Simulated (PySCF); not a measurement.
**Computed properties of C2H9NOSi2, SMILES C1C[SiH2][Si@@H](N)O1**

C2H9NOSi2, SMILES C1[SiH2][Si@@H](N)OC1. Coordinates come from a PBE0-D3(BJ)/def2-SVP optimisation. The structure was generated by enumeration; whether it is a known compound was not checked. Other conformers were not sampled. All values are computed for the isolated molecule unless a solvent is named; none is compared with measurement here.

**Structure.** All 39 harmonic modes at PBE0-D3(BJ)/def2-SVP (PySCF) are real, so it is a minimum. With heavy atoms numbered as in [NH2:1][Si@H:2]1[O:3][CH2:4][CH2:5][SiH2:6]1, the shortest bond between them is O3–C4 at 1.409 Å and the longest Si2–Si6 at 2.343 Å.

**Vibrations.** The strongest infrared lines (harmonic, unscaled, degenerate partners summed) lie at 941 cm⁻¹ (166 km/mol, H 66 %, Si 20 %, N 10 %), 1129 cm⁻¹ (163 km/mol, C 53 %, O 26 %, H 21 %), 2237 cm⁻¹ (161 km/mol, H 97 %). The softest mode is at 69 cm⁻¹ and the zero-point energy is 71.1 kcal/mol.

**Electronic structure.** M06-2X/def2-TZVP (PySCF) places the frontier levels at -8.32 and 0.79 eV, a gap of 9.11 eV, and gives a dipole moment of 0.98 D and a mean polarisability of 84.6 bohr³. PBE/def2-TZVP (PySCF) at the same geometry gives -5.91 and -0.76 eV, so its gap is 3.96 eV narrower. An orbital gap is neither the optical nor the fundamental gap.

**Excitations.** TDA-PBE0/def2-SVPD (PySCF) has S1 at 6.04 eV (205 nm, f = 0.023, weak); the most intense of the 6 singlets computed lies at 6.70 eV (f = 0.03). T1 (TDA) is at 5.35 eV, 0.69 eV under S1. TDA-PBE/def2-SVPD (PySCF) puts S1 at 5.37 eV. No vertical singlet excitation falls in the visible range (under 3.1 eV).

**NMR.** GIAO shifts at PBE0/pcSseg-1 (PySCF) (non-relativistic, atoms alike by connectivity averaged): ¹³C from 16.1 to 66.9 ppm against TMS; ¹H from 1.3 to 5.2 ppm against TMS; ²⁹Si from -79.6 to -11.0 ppm against TMS.

**Solvation.** SMD-B3LYP/6-31G* (PySCF) gives -2.8 kcal/mol in water, -4.4 kcal/mol in ethylethanoate, -4.5 kcal/mol in chloroform (1 M in both phases, gas-phase geometry).
